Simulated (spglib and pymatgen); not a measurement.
# NiRhF₆: a form to analyse

Data:

```
NiRhF6
1.0
    2.44639     1.41242     4.48297
   -2.44639     1.41242     4.48297
    0.00000    -2.82485     4.48297
Ni Rh F
1 1 6
Direct
  0.50000   0.50000   0.50000
  0.00000   0.00000   0.00000
  0.24322   0.90179   0.60353
  0.75678   0.09821   0.39647
  0.90179   0.60353   0.24322
  0.09821   0.39647   0.75678
  0.60353   0.24322   0.90179
  0.39647   0.75678   0.09821
```

### Question
Find the space group, the conventional cell and the occupied Wyckoff positions.

### Answer
Trigonal, point group -3, Pearson symbol hR8; the primitive cell holds 8 atoms. Sites, in one of the equivalent choices of origin:

Space group R-3, hexagonal axes (No. 148); a = b = 4.893 Å, c = 13.449 Å, α = β = 90.00°, γ = 120.00°

```csv
atom,site,symmetry,x,y,z
Ni,3b,-3.,0.0000,0.0000,0.5000
Rh,3a,-3.,0.0000,0.0000,0.0000
F,18f,1,0.3540,0.0063,0.2495
```

The structure is the DFT-relaxed one (GGA, GGA+U or r2SCAN) of Materials Project entry mp-20580. By spglib and pymatgen, symprec 0.01 Å.
